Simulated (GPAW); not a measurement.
# FeCl: one coupling from two orders, and a test

Can a spin model with one coupling foretell the energy of a further order of FeCl?

Main program and level: GPAW 26.7.0; PBE with U = 4.5 eV on Fe d; plane waves with GPAW's PAW setups, scalar-relativistic.

## 1. Set-up

It takes space group F-43m (No. 216, cubic). Conventional cell: a = 5.530 Å, b = 5.530 Å, c = 5.530 Å, α = 90.00°, β = 90.00°, γ = 90.00°. Nearest to Fe lie 4 Cl at 2.39 Å. Nearest to Cl lie 4 Fe at 2.39 Å. invented: CuI (F-43m) with Cl for I, Fe for Cu. Farther neighbours and most contacts between anions are not listed.

The cell is a made-up one and need not be a known phase.

## 2. The parallel order

All energies count from this run. A Hubbard term is added for the open shell, at a value in common use.

The input, order1.py:

```python
import json
import numpy as np
from ase import Atoms
from ase.parallel import paropen, parprint
from gpaw import GPAW

atoms = Atoms(['Fe', 'Cl'],
    cell=[[0.0, 2.765063, 2.765063],
         [2.765063, 0.0, 2.765063],
         [2.765063, 2.765063, 0.0]],
    scaled_positions=[[0.25, 0.25, 0.25],
         [0.0, 0.0, 0.0]],
    pbc=True,
    magmoms=[4.0, 0.0])
atoms.calc = GPAW(mode={'name': 'pw', 'ecut': 550},
    xc='PBE',
    kpts={'size': (6, 6, 6), 'gamma': True},
    occupations={'name': 'fermi-dirac', 'width': 0.02},
    convergence={'density': 1e-05, 'energy': 1e-05},
    maxiter=200,
    setups={'Fe': ':d,4.5'},
    symmetry={'tolerance': 1e-4},
    txt='order1.txt')
e = atoms.get_potential_energy(force_consistent=True)
res = {'free_energy': e, 'energy_sigma0': atoms.get_potential_energy(), 'fermi_energy': atoms.calc.get_fermi_level()}
res['moments'] = atoms.get_magnetic_moments().tolist()
res['total'] = atoms.get_magnetic_moment()
parprint('site moments (muB):', np.round(res['moments'], 3))
parprint(f"total moment: {res['total']:.3f} muB")
parprint(f'free energy: {e:.6f} eV')
atoms.calc.write('order1.gpw')
n = atoms.calc.get_pseudo_density()
up, down = (atoms.calc.get_pseudo_density(spin=i) for i in (0, 1))
np.savez('grids.npz', density=n, spin=up - down)
with paropen('results.json', 'w') as f:
    json.dump(res, f)
```

Started as:

```sh
$ OMP_NUM_THREADS=1 python3 order1.py > order1.log
```

Numbers of over 12 decimals in the logs are rounded to 6 here.

Log:

```text
site moments (muB): [2.697 0.014]
total moment: 3.009 muB
free energy: -9.130305 eV

--- order1.txt ---
Input parameters:
  mode=PW(ecut=550),
  convergence={'density': 1e-05, 'energy': 1e-05},
  kpts=MonkhorstPack(size=(6, 6, 6), gamma=True),
  maxiter=200,
  occupations=Occupations(name='fermi-dirac', width=0.02),
  setups={'Fe': ':d,4.5'},
  symmetry=Symmetry(tolerance=0.0001),
  xc=XC(name='PBE')

[...]
|          3 |        -0.911 |     1.000 |         0.031 |     1.000 |
|          4 |         3.236 |     1.000 |         4.895 |     1.000 |
[...]
|          9 |         4.940 |     1.000 |        10.824 |     0.000 |
|         10 |        11.334 |     0.000 |        11.872 |     0.000 |
|         11 |        11.334 |     0.000 |        11.872 |     0.000 |
|         12 |        11.334 |     0.000 |        11.872 |     0.000 |

No gap
No difference between direct/indirect transitions


[key lines of the parts left out:]
Free energy:      -9.130305
Converged in 20 steps
dipole moment: (-23.381160, -23.381160, -23.381160)  # |e|*Ang
Fermi level: 5.315
```

Run time: 15 s. Hardware: 1 MPI rank of Intel Xeon 6975P-C (Granite Rapids), shared host; peak memory 0.16 GiB.

Spin moment in the augmentation sphere by atom:

| atom | spin moment in the augmentation sphere (μB) |
| --- | --- |
| Fe1 | 2.70 |
| Cl2 | 0.01 |

This step gave:

```
magnetization : 3.009 μB
final state   : ferromagnetic
```

After 20 cycles the largest moment stands at 2.70 μB.

## 3. The orders used for the fit

The other orders were run with the same settings, on meshes that hold the same points. Free energies (smearing 0.02 eV, its entropy term included) are divided by the number of Fe atoms; q is in fractions of the reciprocal vectors of the first run's cell.

| order | atoms | mesh | free energy (eV) | eV per Fe | largest moment (μB) |
| --- | --- | --- | --- | --- | --- |
| F + | 2 | 6×6×6 | -9.1303 | -9.1303 | 2.70 |
| AF q=(0,1/2,1/2) +- | 4 | 6×3×6 | -18.3260 | -9.1630 | 2.67 |

## 4. Counting neighbours

With E = −Σ J e_i·e_j over ordered pairs of unit vectors, turning a neighbour from parallel to opposed costs 2J a Fe atom. So an order lies 2 Σ n J over the parallel one, n being the opposed neighbours in each shell.

| shell | distance (Å) | neighbours | opposed in AF q=(0,1/2,1/2) +- | opposed in AF q=(0,0,1/2) +- |
| --- | --- | --- | --- | --- |
| J1 | 3.91 | 12 | 8 | 6 |
| J2 | 5.53 | 6 | 0 | 6 |

Only J1 is kept.

## 5. Solving

```
2 × 8 × J1 = -32.69 meV    (AF q=(0,1/2,1/2) +-)
J1 = -2.04 meV
```

## 6. The test

The couplings now give the orders that were left out:

```
2 × 6 × (-2.04) = -24.48 meV    (AF q=(0,0,1/2) +-)
```

The runs themselves:

```
            order  atoms   mesh  free energy (eV)  eV per Fe  largest moment (μB)  over the parallel order (meV)  foretold (meV)
AF q=(0,0,1/2) +-      4  6×6×3          -18.3130    -9.1565                 2.68                         -26.21          -24.48
```

## 7. Results

```
J1 (Fe–Fe at 3.91 Å)                : -2.04 meV
largest miss on the orders left out : 1.7 meV
```

In words: The model misses the order left out by 1.7 meV, 5.3 % of the span of the orders, so it holds on this test. The first dropped shell that the test feels is J2 at 5.53 Å. The site moments spread by 0.92 % over the orders. In a metal couplings reach far, and the mesh was not tested. The couplings are effective ones: further shells with opposed neighbours are folded into them or show in the miss. No mean-field temperature is given: it needs a model that holds, an unfrustrated order and couplings in all three dimensions. Under a U a part-filled d shell can order its orbitals; no such lower state was searched for, and the cell's symmetry can forbid it.

[Logs and program files are shortened in this print: banners, set-up blocks, solver, clock and traceback lines can be left out without a mark of their own.]

[Logs are printed without paths, hosts, clocks, repeated set-up lines and the standing remarks that a program may print on its own settings, such as how far it seeks lower states.]

[Hosts, paths, dates, database ids (printed as entryN), source tags and the programs' standing remarks are cut or masked in the printed files.]

[Where a cell is said to come from a database of computed structures, the database is the Materials Project.]
